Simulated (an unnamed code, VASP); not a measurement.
## GaSb2AsHSe3Cl (H-GaAs-Cl chair under Sb2Se3 quintuple layer, AC): VASP beside the unnamed code

One calculation is typed for both programs; each brings its own data sets. How far apart do they land? Of the first pair: The structure shown is the start of the unnamed-code relaxation below; VASP solves that cell, so the two are compared at the walk's first step.

Method: plane waves, with VASP 6.6.1 beside it; PBEsol with D3(BJ), in the unnamed code.

## (1) Set-up

The cell holds 9 atoms: 1 Cl, 1 As, 1 Ga, 1 H, 3 Se and 2 Sb. Cell: a = 4.023 Å, b = 4.023 Å, c = 59.843 Å, α = 90.0°, β = 90.0°, γ = 120.0°. Vacuum lies along c.

## (2) the unnamed code: relaxation, PBEsol with D3(BJ)

The unnamed code runs on its default PAW (the set named soft_2) files.

The two programs are compared at the cell with which this relaxation starts, whose forces are those of its first step.

Contents of input.yaml:

```yaml
crystal:
  lattice:
    - [4.02325, 0.0, 0.0]
    - [-2.011625, 3.4842367058, 0.0]
    - [0.0, 0.0, 59.8433333337]
  atoms:
    - { symbol: Cl, position: [0.6666666667, 0.3333333333, 0.3793237899] }
    - { symbol: As, position: [0.6666666667, 0.3333333333, 0.4162535509] }
    - { symbol: Ga, position: [0.3333333333, 0.6666666667, 0.4296774913] }
    - { symbol: H, position: [0.3333333333, 0.6666666667, 0.4552442489] }
    - { symbol: Se, position: [0.0, 0.0, 0.5003620565] }
    - { symbol: Sb, position: [0.3333333333, 0.6666666667, 0.52793405] }
    - { symbol: Se, position: [0.6666666667, 0.3333333333, 0.5605191333] }
    - { symbol: Sb, position: [0.0, 0.0, 0.5931042166] }
    - { symbol: Se, position: [0.3333333333, 0.6666666667, 0.6206762101] }
  periodic: [true, true, false]
kpoints:
  mp_grid: { grid: [12, 12, 1] }
hamiltonian:
  xc: pbesol
  dispersion: d3bj
scf:
  occupations: { method: fermi_dirac, width: 0.05 }
  convergence: { dr2_threshold: 1.0e-09 }
relax:
  f_tol: 0.004
  max_steps: 90
  cell: {}
output:
  write_potential: true
  write_density: true
  volumetric_format: npy
```

Launch:

```bash
> dft run input.yaml --threads 4 --pin off --max-ram 12288MiB --backend cpu --events-out ev --progress --plain --runs-dir out
```

Numbers of over 12 decimals in the logs are rounded to 6 here.

The program printed:

```text
Warning: relax.cell: scf.convergence.dr2_threshold = 1e-9 eV is looser than the 1.50633528361e-10 eV advised for a relaxation that steers and ends on the stress (1e-10 eV for each atom of the cell: 9, times the square of relax.cell.stress_2d_tol = 0.05 N/m over 24.4 Å (the atoms' height at the walk's start and 5 Å past either face), 2.046e-2 GPa, over a crystal's default 0.05). What an SCF threshold leaves in a stress goes as its square root, and in the free energy as the threshold itself, and one threshold admits the most on a small cell: [figures from the program's tests cut] Set scf.convergence.dr2_threshold to 1.50633528361e-10 eV or tighter. [rest of the remark cut]
Engine: dft, x86_64-unknown-linux-gnu
Pseudopotentials: kind: paw
Pseudopotential: Cl, paw, valence charge 7, recommended cutoff 420 eV (normal), Cl.paw
Pseudopotential: As, paw, valence charge 15, recommended cutoff 420 eV (normal), As.paw
Pseudopotential: Ga, paw, valence charge 13, recommended cutoff 420 eV (normal), Ga.paw
Pseudopotential: H, paw, valence charge 1, recommended cutoff 420 eV (normal), H.paw
Pseudopotential: Se, paw, valence charge 16, recommended cutoff 420 eV (normal), Se.paw
Pseudopotential: Sb, paw, valence charge 15, recommended cutoff 420 eV (normal), Sb.paw
Functional definition: PBEsol
  exchange = pbesol_x
  correlation = pbesol_c
Crystal: 9 atoms, lattice volume = 838.881 Å³
Basis set: ecut = 420 eV, 16483 PW (Γ), exchange–correlation on 54×54×800 points (8 copies of the dense FFT grid, shifted against one another)
Bands: 69, of which v1, the nominal top of the filled ones, is band 57 counted from 1 (56 counted from 0)
Symmetry: 6 space group operations
Space group: P3m1 (ITA 156), of the structure as read, at distance tolerance 9.4e-5 Å
k-points: 19 of 144 (time reversal used)
Non-local potential: Cl, projectors of the file, l = 0: 2, l = 1: 2, l = 2: 2
Non-local potential: As, projectors of the file, l = 0: 2, l = 1: 2, l = 2: 3, l = 3: 1
Non-local potential: Ga, projectors of the file, l = 0: 2, l = 1: 2, l = 2: 3, l = 3: 1
Non-local potential: H, projectors of the file, l = 0: 2, l = 1: 1
Non-local potential: Se, projectors of the file, l = 0: 2, l = 1: 2, l = 2: 3, l = 3: 1
Non-local potential: Sb, projectors of the file, l = 0: 2, l = 1: 2, l = 2: 2, l = 3: 2
PAW form: soft (Blöchl's): semilocal exchange-correlation on the pseudo side does not see the compensation charge
PAW frozen core: Cl, regenerated for the run's functional, and the local potential with it (the file was generated under x = pbe(κ = 0.804, μ = 0.219515), c = pbe(β = 0.066725))
PAW frozen core: As, regenerated for the run's functional, and the local potential with it (the file was generated under x = pbe(κ = 0.804, μ = 0.219515), c = pbe(β = 0.066725))
PAW frozen core: Ga, regenerated for the run's functional, and the local potential with it (the file was generated under x = pbe(κ = 0.804, μ = 0.219515), c = pbe(β = 0.066725))
PAW frozen core: Se, regenerated for the run's functional, and the local potential with it (the file was generated under x = pbe(κ = 0.804, μ = 0.219515), c = pbe(β = 0.066725))
PAW frozen core: Sb, regenerated for the run's functional, and the local potential with it (the file was generated under x = pbe(κ = 0.804, μ = 0.219515), c = pbe(β = 0.066725))
PAW one-centre angular grid: Cl, 110 points (default); XC on 64 Gauss nodes
PAW one-centre angular grid: As, 590 points (default); XC on 64 Gauss nodes
PAW one-centre angular grid: Ga, 590 points (default); XC on 64 Gauss nodes
PAW one-centre angular grid: H, 110 points (default); XC on 64 Gauss nodes
PAW one-centre angular grid: Se, 590 points (default); XC on 64 Gauss nodes
PAW one-centre angular grid: Sb, 590 points (default); XC on 64 Gauss nodes
Initial density: superposition of atomic densities (neutral atoms: chi_scale 0, normalization atom), corrected by the library's trained network
Initial wavefunctions: pseudopotential atomic-orbital guess
Functional: x = pbesol(κ = 0.804, μ = 0.123457), c = pbesol(β = 0.046)
SCF iter   1: F=—  HF=-38725.150914 eV  |F-HF|=—  |Δ(HF+E_count)|=         —  Δρ=2.19e-3  dr2=1.62e-1  ethr=1.77e-3  ⟨swp⟩=16.9  Hψ=7768  notcnv=0  defer=24
[...]
Initial wavefunctions: pseudopotential atomic-orbital guess (no wavefunctions were taken with the density)
iter 1 solved again at ethr=5.92e-7 eV; its pass at ethr=3.10e-3 eV (dr2=6.75e-4 eV) is discarded
SCF iter   1: F=—  HF=-38725.475972 eV  |F-HF|=—  |Δ(HF+E_count)|=         —  Δρ=1.55e-5  dr2=3.08e-7  ethr=5.92e-7  ⟨swp⟩=5.3  Hψ=12648  notcnv=0
eigensolver tolerance schedule: the retry pair's looser diagonalisation over-reported the residual by 2189.48 of it (diagonalisation noise at 0.72 of the residual, at the tolerance the schedule requests for it); recorded, not acted on — ethr = c·dr2/N_el stays at c = 1.0e-1
preconditioner: auto → Resta (q_TF=auto, 1.965 Å⁻¹)  ε∞=1.7  [insulator: Δε(μ)=0.486 eV  Ē_g=11.117 eV  σ=0.050 eV  W_gap=0.97  n_scr=114 (ndim 8)  ℏωp=9.6 eV  f_vac=0.729  D(μ)=0.02/eV (n_scr^D=0)  ε∞_Penn≈1.7  vacuum switching on, ρ_ref=9.0e-3 e/Å³]
SCF iter   2: F=—  HF=-38725.475942 eV  |F-HF|=—  |Δ(HF+E_count)|=   2.95e-5  Δρ=9.16e-6  dr2=2.32e-7  ethr=2.70e-10  ⟨swp⟩=5.1  Hψ=4031  notcnv=0
SCF iter   3: F=—  HF=-38725.475942 eV  |F-HF|=—  |Δ(HF+E_count)|=   2.39e-7  Δρ=3.66e-6  dr2=3.88e-7  ethr=2.04e-10  ⟨swp⟩=2.4  Hψ=1857  notcnv=0
SCF iter   4: F=—  HF=-38725.475942 eV  |F-HF|=—  |Δ(HF+E_count)|=   2.01e-8  Δρ=2.39e-6  dr2=4.47e-7  ethr=2.04e-10  ⟨swp⟩=2.8  Hψ=1678  notcnv=0
SCF iter   5: F=—  HF=-38725.475942 eV  |F-HF|=—  |Δ(HF+E_count)|=   6.50e-9  Δρ=1.60e-6  dr2=3.81e-7  ethr=2.04e-10  ⟨swp⟩=1.9  Hψ=1412  notcnv=0
SCF iter   6: F=—  HF=-38725.475942 eV  |F-HF|=—  |Δ(HF+E_count)|=   1.64e-8  Δρ=7.95e-7  dr2=4.70e-8  ethr=2.04e-10  ⟨swp⟩=1.7  Hψ=1449  notcnv=0
SCF iter   7: F=—  HF=-38725.475942 eV  |F-HF|=—  |Δ(HF+E_count)|=   1.88e-9  Δρ=2.29e-7  dr2=1.92e-9  ethr=4.12e-11  ⟨swp⟩=1.9  Hψ=1734  notcnv=0
SCF iter   8: F=-38725.475942 eV  HF=-38725.475942 eV  |F-HF|=8.29e-10  |Δ(HF+E_count)|=  3.93e-10  Δρ=9.26e-8  dr2=7.74e-11  ethr=1.00e-12  ⟨swp⟩=15.3  Hψ=9049  notcnv=0
SCF 9 converged in 8 iterations: F = -38725.475942 eV  dr2 = 7.74e-11
relax step   9: F+E_penalty+E_count = -38725.47594229 eV  Δ(F+E_penalty+E_count) = +1.158e-3 eV  max|allowed force component| = 1.810e-3 eV/Å  Δτ_max = 0.0000 Å  P = -0.001 N/m  Ω = 815.528 Å³  fix = [c, alpha, beta]  reactions: c -0.000 N/m  stress off target by 1.11e-3 N/m on what of the cell is left free  SCF on the basis re-selected at this cell (its energy is not comparable with the rows above)  (8 SCF iters)
basis re-selected at this cell: Δ(F+E_penalty+E_count) = +1.158e-3 eV, ΔP = -0.000 N/m vs the last step (what re-selecting the basis moved, of the pressure what is left beyond the Pulay correction that the steps carried, after the strain that the cell walked since its last selection, with what the two solves' SCF thresholds leave and, on support functions, any second-order correction that the steps lacked; it is no m [...]
SCF converged after 8 iterations
Free energy (F): -38725.475942 eV
Harris-Foulkes:  -38725.475942 eV  (|F-HF|=8.29e-10)
Internal energy: -38725.475700 eV  (E = F + TS)
E sigma→0 (E₀):  -38725.475821 eV
Entropy (-TS):   -0.000243 eV (-0.027 meV/atom)
Fermi energy:    -5.306122 eV
--- Per-component energies (eV) ---
  E_band       = -3404.230402
  E_kinetic    = 1162.309756
  E_local      = -893773.649769  (includes V_loc(G=0)·N_el)
  E_nonlocal   = -1263.412825
  E_hartree    = 445866.383385
  E_xc         = -846.774147
  E_vxc        = -757.066100  (∫ρ·V_xc dr)
  E_paw        = -18983.291123  (= ΣΔE_a)
  E_vpaw       = -505.177438  (= ΣTr[D̂ρ^β])
  E_aug_tail   = -0.002954  (compensation charges beyond the density's cutoff)
  E_ewald      = 429109.560658
  E_disp       = -2.195585  (pairwise vdW)
  E_core_change = 5.596904  (= ΣΔE_core)
  E_smearing   = -0.000243  (= −TS)
  E_closure    = -0.000000  (closes the sum)
  Σ components = -38725.475942   (vs F -38725.475942, Δ=0.00e0)
--- Forces (eV/Å), atoms counted from 1 ---
  atom   1  Cl     0.00000000     0.00000000     0.00180943
  atom   2  As     0.00000000     0.00000000    -0.00057210
  atom   3  Ga     0.00000000    -0.00000000    -0.00093300
  atom   4  H      0.00000000    -0.00000000    -0.00000175
  atom   5  Se     0.00000000     0.00000000     0.00086880
  atom   6  Sb     0.00000000    -0.00000000    -0.00032752
  atom   7  Se     0.00000000     0.00000000    -0.00024103
  atom   8  Sb    -0.00000000     0.00000000     0.00016766
  atom   9  Se     0.00000000    -0.00000000    -0.00077287
  max |Σ_I F_I| component: 2.38e-6 eV/Å
--- 2D stress c σ (N/m, compression-positive) ---
       -0.001112       0.000000       0.000000
        0.000000      -0.001112      -0.000000
        0.000000      -0.000000      -0.000000
  P = ½ c Tr σ = -0.0011 N/m
--- Band table (eV; the first three rows and the last of 19) ---
  k-point 0: bands = [... 53 lower, -6.5835, -5.7964, -5.6681, -5.6681, -5.1277, -4.1513, -4.1513, -4.1120, ... 8 higher]
  k-point 1: bands = [... 53 lower, -6.3480, -6.0634, -5.7829, -5.6136, -4.7149, -4.2633, -4.0239, -3.5782, ... 8 higher]
  k-point 2: bands = [... 53 lower, -6.8065, -6.2592, -6.0498, -5.7139, -4.3702, -3.7536, -3.5934, -3.2723, ... 8 higher]
  k-point 18: bands = [... 53 lower, -7.8244, -7.4911, -6.3731, -6.1278, -4.0752, -3.1771, -3.0496, -2.8963, ... 8 higher]
  the weakly bound empty levels are not read free of the cell's end (no_gap_told)
--- Relaxed structure (8 steps of the walk, 8 accepted, 1 SCFs on fresh bases) ---
  F+E_penalty+E_count = -38725.47594229 eV   max|allowed force component| = 1.810e-3 eV/Å   (the final SCF, on the basis selected at the relaxed cell)
  cell:  # Å, volume = 815.5281 Å³
    - [3.966854, 0, 0]
    - [-1.983427, 3.435397, 0]
    - [0, 0, 59.8433333337]
  atoms:
    - { symbol: Cl, position: [0.666667, 0.333333, 0.390273] }
    - { symbol: As, position: [0.666667, 0.333333, 0.426474] }
    - { symbol: Ga, position: [0.333333, 0.666667, 0.439581] }
    - { symbol: H, position: [0.333333, 0.666667, 0.465687] }
    - { symbol: Se, position: [-1.8503717076816678e-17, -3.0839528462168923e-17, 0.495322] }
    - { symbol: Sb, position: [0.333333, 0.666667, 0.521258] }
    - { symbol: Se, position: [0.666667, 0.333333, 0.552195] }
    - { symbol: Sb, position: [-1.850371707681667e-17, -3.083952846216891e-17, 0.583159] }
    - { symbol: Se, position: [0.333333, 0.666667, 0.609146] }
```

Wall time 3.2 min (4 threads of AMD EPYC 9R14 (Zen 4), shared host); peak memory 2.1 GiB.

(Part 1 of 2 ends here.)

[Lines on the potential files, build, host, timing and source positions are cut from VASP's logs without a mark.]

[Logs are printed without paths, hosts, clocks, repeated set-up lines and the standing remarks that a program may print on its own settings, such as how far it seeks lower states.]

[Hosts, paths, dates, database ids (printed as entryN), source tags and the programs' standing remarks are cut or masked in the printed files.]

[VASP runs that did not converge can be left out without a line of their own.]
